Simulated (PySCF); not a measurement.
A structure optimised at PBE0-D3(BJ)/def2-SVP, used in a PySCF frequency run:

```xyz
7

F      1.1917    -1.3457    -0.3697
C      0.7102    -0.1194    -0.3601
F      1.3755     0.6639     0.4563
C     -0.7850    -0.0408    -0.2655
F     -1.1967    -0.3358     0.9889
F     -1.1819     1.2083    -0.5509
H     -1.2488    -0.7549    -0.9673
```
Charge 0, spin multiplicity 2.

Task: Write its SMILES and formula.

Result: F[C](F)C(F)F, C2HF4

Task: What are its rotational constants (standard atomic weights)?

Result: 5.4290, 2.8160, 2.4523 GHz
